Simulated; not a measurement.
## ZnSe in C2/c

```cif
data_Se4Zn4
_chemical_formula_sum 'Zn4 Se4'
_space_group_name_H-M_alt 'C2/c'
_space_group_IT_number 15
_space_group_name_Hall '-C 2yc'
_cell_length_a 6.59416
_cell_length_b 3.89979
_cell_length_c 6.67221
_cell_angle_alpha 90.000
_cell_angle_beta 111.239
_cell_angle_gamma 90.000
loop_
_space_group_symop_operation_xyz
  'x, y, z'
  '-x, -y, -z'
  '-x, y, -z+1/2'
  'x, -y, z+1/2'
  'x+1/2, y+1/2, z'
  '-x+1/2, -y+1/2, -z'
  '-x+1/2, y+1/2, -z+1/2'
  'x+1/2, -y+1/2, z+1/2'
loop_
_atom_site_label
_atom_site_type_symbol
_atom_site_symmetry_multiplicity
_atom_site_Wyckoff_symbol
_atom_site_fract_x
_atom_site_fract_y
_atom_site_fract_z
_atom_site_occupancy
Zn1 Zn 4 d 0.25000 0.25000 0.50000 1
Se1 Se 4 e 0.00000 0.67851 0.25000 1
```

Task: What layers does a cut along (100) meet, and what is the surface unit cell?

Result: Surface mesh 3.900 Å × 6.672 Å, angle 90.0°, area 26.02 Å². The stacking repeats (up to a lateral shift) every 3.073 Å. Layers (atoms within 0.1 Å grouped), per mesh:

```json
[
 {"layer": "1", "height (Å)": "0.00", "atoms": "Se2", "gap to next (Å)": "1.54"},
 {"layer": "2", "height (Å)": "1.54", "atoms": "Zn2", "gap to next (Å)": "1.54"}
]
```

Relaxed structure: PBE, not spin-polarised, no dispersion term. This is a model phase: the elements were set into a structure type, and it need not exist. Analysis: spglib and pymatgen, 0.01 Å.
